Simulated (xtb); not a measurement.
H$_{5}$Si$_{2}$, charge -1, singlet, at a GFN2-xTB geometry; GFN2-xTB (xtb).

The xtb input:
```
$ xtb mol.xyz --gfn 2 --chrg -1 --json

# file mol.xyz
7

Si    -0.00976104     0.20719031     1.16555194
Si     0.00760232    -0.11378507    -1.03666789
H     -1.12804607    -0.64901443     1.68722910
H      1.12824422    -0.61446770     1.69998357
H      0.03093376    -1.29399949    -1.96731720
H     -1.16363399     0.60709433    -1.61871141
H      1.16272413     0.64271389    -1.60556086
```

The log (banner, timings and long lists left out):

```
   ID    Z sym.   atoms
    1   14 Si     1, 2
    2    1 H      3-7

           -------------------------------------------------
          |                Calculation Setup                |
           -------------------------------------------------

           -------------------------------------------------
          |                 G F N 2 - x T B                 |
           -------------------------------------------------

          ...................................................
          :                      SETUP                      :
          :.................................................:
          :  # basis functions                  25          :
          :  # atomic orbitals                  23          :
          :  # shells                           11          :
          :  # electrons                        14          :
          :  max. iterations                   250          :
          :  Hamiltonian                  GFN2-xTB          :
          :  restarted?                      false          :
          :  GBSA solvation                  false          :
          :  PC potential                    false          :
          :  electronic temp.          300.0000000     K    :
          :  accuracy                    1.0000000          :
          :  -> integral cutoff          0.2500000E+02      :
          :  -> integral neglect         0.1000000E-07      :
          :  -> SCF convergence          0.1000000E-05 Eh   :
          :  -> wf. convergence          0.1000000E-03 e    :
          :  Broyden damping             0.4000000          :
          :  net charge                         -1          :
          :  unpaired electrons                  0          :
          ...................................................

 iter      E             dE          RMSdq      gap      omega  full diag
   1     -6.0670515 -0.606705E+01  0.108E+01    3.37       0.0  T
   2     -6.1550737 -0.880221E-01  0.887E+00    2.63       1.0  T
   3     -6.1722649 -0.171913E-01  0.493E+00    3.19       1.0  T
   4     -6.1709291  0.133584E-02  0.257E+00    3.02       1.0  T
   5     -6.1768478 -0.591874E-02  0.668E-01    3.18       1.0  T
   6     -6.1765799  0.267956E-03  0.619E-01    3.17       1.0  T
   7     -6.1769368 -0.356882E-03  0.872E-02    3.21       1.0  T
   8     -6.1769400 -0.325987E-05  0.377E-02    3.21       1.0  T
   9     -6.1769392  0.786284E-06  0.324E-02    3.21       1.2  T
  10     -6.1769403 -0.108948E-05  0.445E-03    3.21       8.5  T
  11     -6.1769403 -0.405929E-08  0.101E-03    3.21      37.3  T
  12     -6.1769403 -0.103270E-08  0.468E-04    3.21      80.8  T
  13     -6.1769403 -0.152056E-09  0.893E-05    3.21     423.4  T

   *** convergence criteria satisfied after 13 iterations ***

         :::::::::::::::::::::::::::::::::::::::::::::::::::::
         ::                     SUMMARY                     ::
         :::::::::::::::::::::::::::::::::::::::::::::::::::::
         :: total energy              -6.128870736956 Eh    ::
         :: gradient norm              0.000079555162 Eh/a0 ::
         :: HOMO-LUMO gap              3.210344763297 eV    ::
         ::.................................................::
         :: SCC energy                -6.176939393957 Eh    ::
         :: -> isotropic ES            0.106468962051 Eh    ::
         :: -> anisotropic ES         -0.000268335510 Eh    ::
         :: -> anisotropic XC         -0.005735535512 Eh    ::
         :: -> dispersion             -0.006962456272 Eh    ::
         :: repulsion energy           0.048068657001 Eh    ::
         :: add. restraining           0.000000000000 Eh    ::
         :: total charge              -1.000000000000 e     ::
         :::::::::::::::::::::::::::::::::::::::::::::::::::::

           -------------------------------------------------
          |                Property Printout                |
           -------------------------------------------------

    * Orbital Energies and Occupations

         #    Occupation            Energy/Eh            Energy/eV
      -------------------------------------------------------------
         1        2.0000           -0.4931974             -13.4206
         2        2.0000           -0.3763885             -10.2421
         3        2.0000           -0.2310114              -6.2861
         4        2.0000           -0.2296589              -6.2493
         5        2.0000           -0.2037385              -5.5440
         6        2.0000           -0.1609368              -4.3793
         7        2.0000           -0.0991472              -2.6979 (HOMO)
         8                          0.0188308               0.5124 (LUMO)
         9                          0.0242021               0.6586
        10                          0.0605692               1.6482
        11                          0.0759627               2.0671
        12                          0.1038150               2.8249
        13                          0.1450259               3.9464
        14                          0.1485892               4.0433
        15                          0.1726344               4.6976
        16                          0.2261804               6.1547
        17                          0.2527283               6.8771
        18                          0.5117251              13.9247
       ...                                ...                  ...
        23                          1.3435238              36.5591
      -------------------------------------------------------------
                  HL-Gap            0.1179780 Eh            3.2103 eV
             Fermi-level           -0.0401582 Eh           -1.0928 eV

     #   Z          covCN         q      C6AA      α(0)
     1  14 Si       2.774     0.002   198.317    30.922
     2  14 Si       3.685     0.297   102.418    19.387
     3   1 H        0.905    -0.256    16.256     6.308
     4   1 H        0.905    -0.256    16.256     6.308
     5   1 H        0.905    -0.205    11.226     5.242
     6   1 H        0.909    -0.290    20.975     7.164
     7   1 H        0.909    -0.290    20.975     7.164

 Mol. C6AA /au·bohr⁶  :       1970.671867
 Mol. C8AA /au·bohr⁸  :      75229.330145
 Mol. α(0) /au        :         82.494742

Wiberg/Mayer (AO) data.
largest (>0.10) Wiberg bond orders for each atom

 ---------------------------------------------------------------------------
     #   Z sym  total        # sym  WBO       # sym  WBO       # sym  WBO
 ---------------------------------------------------------------------------
     1  14 Si   3.082 --     2 Si   1.271     4 H    0.882     3 H    0.882
     2  14 Si   3.939 --     1 Si   1.271     5 H    0.874     6 H    0.866
                             7 H    0.866
     3   1 H    0.934 --     1 Si   0.882
     4   1 H    0.934 --     1 Si   0.882
     5   1 H    0.958 --     2 Si   0.874
     6   1 H    0.916 --     2 Si   0.866
     7   1 H    0.916 --     2 Si   0.866
 ---------------------------------------------------------------------------

Topologies differ in total number of bonds
Writing topology from bond orders to xtbtopo.mol

molecular dipole:
                 x           y           z       tot (Debye)
 q only:       -0.007       0.365       0.313
   full:        0.007      -0.274      -0.579       1.628
molecular quadrupole (traceless):
                xx          xy          yy          xz          yz          zz
 q only:        2.405      -0.074       5.979       0.008       3.465      -8.384
  q+dip:        3.384      -0.043       5.836       0.057       0.921      -9.220
   full:        5.361       0.020       4.489       0.103      -1.125      -9.849

           -------------------------------------------------
          | TOTAL ENERGY               -6.128870736956 Eh   |
          | GRADIENT NORM               0.000079555162 Eh/α |
          | HOMO-LUMO GAP               3.210344763297 eV   |
           -------------------------------------------------

normal termination of xtb
```
